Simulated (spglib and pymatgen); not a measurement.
Simulated powder pattern, Cu Kα, λ = 1.54184 Å (kinematic, ideal powder, no thermal factors, no anomalous dispersion; the 14 strongest lines at most, above 1 %, up to 2θ = 90°):

```tsv
2θ (°)	I/Imax (%)
14.08	23
23.82	16
25.08	86
25.50	20
26.92	49
30.90	50
32.26	27
32.85	51
32.88	100
37.38	18
49.24	25
53.05	27
57.38	16
58.66	18
```

### Question
Which structure gives this pattern?
A) K2Cu(PO3)4, Cc (No. 9), a = 10.9396 Å, b = 12.3755 Å, c = 8.2778 Å, α = γ = 90.00°, β = 98.98°
B) Tl2CuAsO4, P2₁/c (No. 14), a = 8.8276 Å, b = 5.4889 Å, c = 12.3815 Å, α = γ = 90.00°, β = 99.40°
C) KCu4(AsO4)3, C2/c (No. 15), a = 12.4306 Å, b = 12.5788 Å, c = 7.5495 Å, α = γ = 90.00°, β = 118.67°
D) CuAs4H10O16, P-1 (No. 2), a = 5.4720 Å, b = 7.7151 Å, c = 8.6247 Å, α = 107.78°, β = 98.55°, γ = 92.94°

### Answer
C, KCu4(AsO4)3, C2/c (No. 15), a = 12.4306 Å, b = 12.5788 Å, c = 7.5495 Å, α = γ = 90.00°, β = 118.67°

Other candidates: Tl2CuAsO4, DFT-relaxed, Materials Project mp-558338; K2Cu(PO3)4, DFT-relaxed, Materials Project mp-6598; CuAs4H10O16, DFT-relaxed, Materials Project mp-541087.

The structure is the DFT-relaxed one (GGA, GGA+U or r2SCAN) of Materials Project entry mp-21578. (spglib and pymatgen; tolerance 0.01 Å.)
